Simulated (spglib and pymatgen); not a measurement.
This cell was written in a non-standard basis with a shifted origin.

```
CELL_PARAMETERS angstrom
     -5.03604     0.00000    13.22608
     -2.51802     3.56306   -13.22608
      0.00000    -7.12611    13.22608
ATOMIC_POSITIONS crystal
  Br 0.99040 0.46876 0.88222
  Br 0.30857 0.83242 0.42771
  Br 0.49040 0.46876 0.38222
  Br 0.80857 0.83242 0.92771
  Hg 0.29742 0.85471 0.83674
  Hg 0.79742 0.85471 0.33674
  Hg 0.87714 0.69527 0.59758
  Hg 0.37714 0.69527 0.09758
  I  0.94866 0.55223 0.25028
  I  0.59316 0.26323 0.81678
  I  0.44866 0.55223 0.75028
  I  0.09316 0.26323 0.31678
```

Problem. Find the space group, the conventional cell and the occupied Wyckoff positions.

Solution. Orthorhombic, point group mm2, Pearson symbol oS12; the primitive cell holds 6 atoms. Sites, in one of the equivalent choices of origin:

Space group Cmc2₁ (No. 36); a = 5.036 Å, b = 7.126 Å, c = 13.226 Å, α = β = γ = 90.00°

| atom | site | symmetry | x | y | z |
|---|---|---|---|---|---|
| Hg | 4a | m.. | 0.0000 | 0.1703 | 0.5012 |
| I | 4a | m.. | 0.0000 | 0.1055 | 0.1340 |
| Br | 4a | m.. | 0.0000 | 0.4318 | 0.3768 |

Structure: Materials Project mp-570172, relaxed with DFT. Analysis: spglib and pymatgen, 0.01 Å.
